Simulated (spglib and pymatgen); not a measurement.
**RbMnH2OF4: a form to analyse**

RbMnH2OF4: monoclinic, a = 13.9840 Å, b = 6.6825 Å, c = 10.8738 Å, α = 90.00°, β = 104.24°, γ = 90.00°.

Give the spacings of the planes (-1 0 2) and (223) and the angle between them.

d(-1 0 2) = 5.379 Å, d(223) = 2.167 Å, angle between normals 58.5°; both lie in the zone [-4 7 -2].

Give the spacings of the planes (311) and (123) and the angle between them.

d(311) = 3.320 Å, d(123) = 2.316 Å, angle between normals 35.9°; both lie in the zone [1 -8 5].

Compute d for (3 -1 -1) and (-2 3 1) and their interplanar angle.

d(3 -1 -1) = 3.778 Å, d(-2 3 1) = 2.106 Å, angle between normals 142.9°; both lie in the zone [2 -1 7].

Coordinates from mp-541374 of the Materials Project (computed, not measured). By spglib and pymatgen, symprec 0.01 Å.
